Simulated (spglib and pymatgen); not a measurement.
## ErS2 in P2₁/c

Space group P2₁/c (No. 14); a = 7.8091 Å, b = 3.8577 Å, c = 7.7903 Å, α = γ = 90.00°, β = 90.24°

```json
[
 {"atom": "Er", "site": "4e", "symmetry": "1", "x": "0.2753", "y": "0.2105", "z": "0.1291"},
 {"atom": "S", "site": "4e", "symmetry": "1", "x": "0.6309", "y": "0.2377", "z": "0.1259"},
 {"atom": "S", "site": "4e", "symmetry": "1", "x": "0.0041", "y": "0.6611", "z": "0.1114"}
]
```

Problem. Expand the sites to the full conventional cell.

Solution. 12 atoms, in fractional coordinates:

```csv
atom,x,y,z
Er,0.2753,0.2105,0.1291
Er,0.2753,0.2895,0.6291
Er,0.7247,0.7105,0.3709
Er,0.7247,0.7895,0.8709
S,0.3691,0.7377,0.3741
S,0.3691,0.7623,0.8741
S,0.6309,0.2377,0.1259
S,0.6309,0.2623,0.6259
S,0.0041,0.6611,0.1114
S,0.0041,0.8389,0.6114
S,0.9959,0.1611,0.3886
S,0.9959,0.3389,0.8886
```

Structure: Materials Project mp-1101873, relaxed with DFT. Worked out with spglib and pymatgen to 0.01 Å.
